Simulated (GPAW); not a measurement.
Two runs for the S K edge of atom 2 in CsSO3 (R3m). Run A: GPAW, LDA, excited-electron core hole (neutral cell), 20-atom cell with 8.1 Å between holes, 3×3×3 k points, dipole transitions, Gaussian full width 0.9 eV up to 4 eV, rising linearly to 3.5 eV at 25 eV. Run B has a fault in its input.

Energy from the lowest empty level; intensity scaled to a mean of 1 over the first 20 eV:

```tsv
E (eV)	A	B
-2.00	0.00	0.00
-1.25	0.00	0.00
-0.50	0.01	0.01
0.25	0.04	0.01
1.00	0.00	0.00
1.75	0.00	0.00
2.50	0.02	0.17
3.25	0.92	1.23
4.00	2.18	1.91
4.75	4.14	5.57
5.50	3.68	3.03
6.25	2.17	1.13
7.00	1.53	0.98
7.75	0.87	1.04
8.50	0.42	1.06
9.25	0.34	0.61
10.00	0.57	0.54
10.75	0.78	1.01
11.50	0.84	1.29
12.25	0.73	0.96
13.00	0.57	0.50
13.75	0.52	0.37
14.50	0.58	0.42
15.25	0.66	0.43
16.00	0.71	0.40
16.75	0.76	0.41
17.50	0.83	0.56
18.25	0.91	0.83
19.00	0.97	1.10
19.75	1.01	1.28
20.50	1.03	1.28
21.25	1.03	1.17
22.00	1.01	1.01
22.75	0.95	0.87
23.50	0.86	0.82
24.25	0.76	0.88
25.00	0.68	0.96
25.75	0.62	0.97
26.50	0.58	0.85
27.25	0.54	0.67
28.00	0.50	0.50
28.75	0.47	0.40
29.50	0.45	0.37
30.25	0.43	0.37
31.00	0.41	0.38
31.75	0.39	0.36
```

Question: What went wrong in run B?

The spectrum is summed over the zone centre alone. Against the first run the r.m.s. difference is 31 %. The highest intensity below 16 eV goes from 5.1 eV (4.82) to 4.9 eV (5.75). Other settings could leave a like mark; this is the one that was changed.

Measured cost of this study's runs, whether or not they are used above (GPAW, LDA, CsSO3, cutoff 500 eV), all on 4 MPI ranks of Arm Neoverse V2, shared host:

| run | atoms | k-mesh | spectrum's k-mesh | empty bands | core hole | wall time |
| --- | --- | --- | --- | --- | --- | --- |
| SCF | 5 | 5×5×5 | – | – | – | 14 s |
| core-level spectrum | 20 | 2×2×2 | 3×3×3 | 287 | XCH | 10 min |
| core-level spectrum (altered settings) | 20 | 2×2×2 | 1×1×1 | 287 | XCH | 65 s |

[Banner, clock and machine lines of the logs are left out without a mark of their own.]

[Logs are printed without paths, hosts, clocks, repeated set-up lines and the standing remarks that a program may print on its own settings, such as how far it seeks lower states.]

[Hosts, paths, dates, database ids (printed as entryN), source tags and the programs' standing remarks are cut or masked in the printed files.]

[Lists of maxima count a maximum above −3 eV only where it reaches 4 % of the highest in the window and stands out from its surroundings by 2 % of it (1.5 % where it reaches 55 %); shoulders and weaker maxima are passed over, and of the rest the first, up to two pre-edge ones and the few strongest are named.]
